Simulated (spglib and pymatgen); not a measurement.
**YCu in Pnma**

```cif
data_Cu4Y4
_chemical_formula_sum 'Y4 Cu4'
_space_group_name_H-M_alt 'Pnma'
_space_group_IT_number 62
_space_group_name_Hall '-P 2ac 2n'
_cell_length_a 7.17681
_cell_length_b 4.48853
_cell_length_c 5.32645
_cell_angle_alpha 90.000
_cell_angle_beta 90.000
_cell_angle_gamma 90.000
loop_
_atom_site_label
_atom_site_type_symbol
_atom_site_symmetry_multiplicity
_atom_site_Wyckoff_symbol
_atom_site_fract_x
_atom_site_fract_y
_atom_site_fract_z
_atom_site_occupancy
Y1 Y 4 c 0.18206 0.25000 0.13286 1
Cu1 Cu 4 c 0.03132 0.25000 0.62295 1
```

Problem. Describe the stacking of atomic layers parallel to (110) and the surface mesh of an ideal cut.

Solution. Surface mesh 5.326 Å × 8.465 Å, angle 90.0°, area 45.09 Å². The stacking repeats (up to a lateral shift) every 3.806 Å. Layers (atoms within 0.1 Å grouped), per mesh:

```json
[
 {"layer": "1", "height (Å)": "0.00", "atoms": "Cu", "gap to next (Å)": "0.24"},
 {"layer": "2", "height (Å)": "0.24", "atoms": "Cu", "gap to next (Å)": "0.57"},
 {"layer": "3", "height (Å)": "0.81", "atoms": "Y", "gap to next (Å)": "0.52"},
 {"layer": "4", "height (Å)": "1.33", "atoms": "Y", "gap to next (Å)": "0.57"},
 {"layer": "5", "height (Å)": "1.90", "atoms": "Cu", "gap to next (Å)": "0.24"},
 {"layer": "6", "height (Å)": "2.14", "atoms": "Cu", "gap to next (Å)": "0.57"},
 {"layer": "7", "height (Å)": "2.71", "atoms": "Y", "gap to next (Å)": "0.52"},
 {"layer": "8", "height (Å)": "3.23", "atoms": "Y", "gap to next (Å)": "0.57"}
]
```

Structure: Materials Project mp-1080443, relaxed with DFT. By spglib and pymatgen, symprec 0.01 Å.
